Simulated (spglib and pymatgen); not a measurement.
An unreduced description of a crystal follows.

```yaml
crystal:
  lattice:
    - [6.47590, -4.59113, 0.00000]
    - [12.93730, 0.00000, 13.03126]
    - [-6.47590, -4.59113, 0.00000]
  atoms:
    - { symbol: Ca, position: [0.62637, 0.72940, 0.30342] }
    - { symbol: Ce, position: [0.62637, 0.22940, 0.30342] }
    - { symbol: Fe, position: [0.62717, 0.47800, 0.80142] }
    - { symbol: Fe, position: [0.12837, 0.47800, 0.30262] }
    - { symbol: Fe, position: [0.12637, 0.72940, 0.30342] }
    - { symbol: Fe, position: [0.62557, 0.98080, 0.80542] }
    - { symbol: Fe, position: [0.62637, 0.22940, 0.80342] }
    - { symbol: Fe, position: [0.12637, 0.22940, 0.30342] }
    - { symbol: Fe, position: [0.62637, 0.72940, 0.80342] }
    - { symbol: Fe, position: [0.12437, 0.98080, 0.30422] }
    - { symbol: Sb, position: [0.29277, 0.81520, 0.63702] }
    - { symbol: Sb, position: [0.29157, 0.47810, 0.63822] }
    - { symbol: Sb, position: [0.12897, 0.31120, 0.13322] }
    - { symbol: Sb, position: [0.79657, 0.31120, 0.80082] }
    - { symbol: Sb, position: [0.46367, 0.39670, 0.14012] }
    - { symbol: Sb, position: [0.12987, 0.81090, 0.13152] }
    - { symbol: Sb, position: [0.29277, 0.97710, 0.63702] }
    - { symbol: Sb, position: [0.78907, 0.06210, 0.46672] }
    - { symbol: Sb, position: [0.95997, 0.48170, 0.96982] }
    - { symbol: Sb, position: [0.78967, 0.39670, 0.46612] }
    - { symbol: Sb, position: [0.45617, 0.14760, 0.80602] }
    - { symbol: Sb, position: [0.96107, 0.14350, 0.96872] }
    - { symbol: Sb, position: [0.95997, 0.64360, 0.96982] }
    - { symbol: Sb, position: [0.96117, 0.98070, 0.96862] }
    - { symbol: Sb, position: [0.12287, 0.64790, 0.47532] }
    - { symbol: Sb, position: [0.46427, 0.89630, 0.14172] }
    - { symbol: Sb, position: [0.79827, 0.81090, 0.79992] }
    - { symbol: Sb, position: [0.12377, 0.14760, 0.47362] }
    - { symbol: Sb, position: [0.46467, 0.56250, 0.14132] }
    - { symbol: Sb, position: [0.29167, 0.31530, 0.63812] }
    - { symbol: Sb, position: [0.78847, 0.56250, 0.46512] }
    - { symbol: Sb, position: [0.45447, 0.64790, 0.80692] }
    - { symbol: Sb, position: [0.46307, 0.06210, 0.14072] }
    - { symbol: Sb, position: [0.78807, 0.89630, 0.46552] }
```

**Question.** Find the space group, the conventional cell and the occupied Wyckoff positions.

**Answer.** Monoclinic, point group 2/m, Pearson symbol mS68; the primitive cell holds 34 atoms. Sites, in one of the equivalent choices of origin:

Space group C2/m (No. 12); a = 12.9518 Å, b = 9.1823 Å, c = 13.0313 Å, α = γ = 90.00°, β = 90.06°

| atom | site | symmetry | x | y | z |
|---|---|---|---|---|---|
| Ca | 2a | 2/m | 0.0000 | 0.0000 | 0.0000 |
| Ce | 2d | 2/m | 0.0000 | 0.5000 | 0.5000 |
| Fe | 8j | 1 | 0.0000 | 0.2506 | 0.2514 |
| Fe | 4f | -1 | 0.2500 | 0.2500 | 0.5000 |
| Fe | 4e | -1 | 0.2500 | 0.2500 | 0.0000 |
| Sb | 8j | 1 | 0.3324 | 0.1630 | 0.3327 |
| Sb | 8j | 1 | 0.1667 | 0.1619 | 0.1669 |
| Sb | 8j | 1 | 0.4192 | 0.1658 | 0.0815 |
| Sb | 8j | 1 | 0.0818 | 0.1662 | 0.4182 |
| Sb | 4i | m | 0.2512 | 0.0000 | 0.5859 |
| Sb | 4i | m | 0.2522 | 0.5000 | 0.0858 |
| Sb | 4i | m | 0.0861 | 0.5000 | 0.2513 |
| Sb | 4i | m | 0.0859 | 0.0000 | 0.7523 |

The structure is the DFT-relaxed one (GGA, GGA+U or r2SCAN) of Materials Project entry mp-1228062. Worked out with spglib and pymatgen to 0.01 Å.
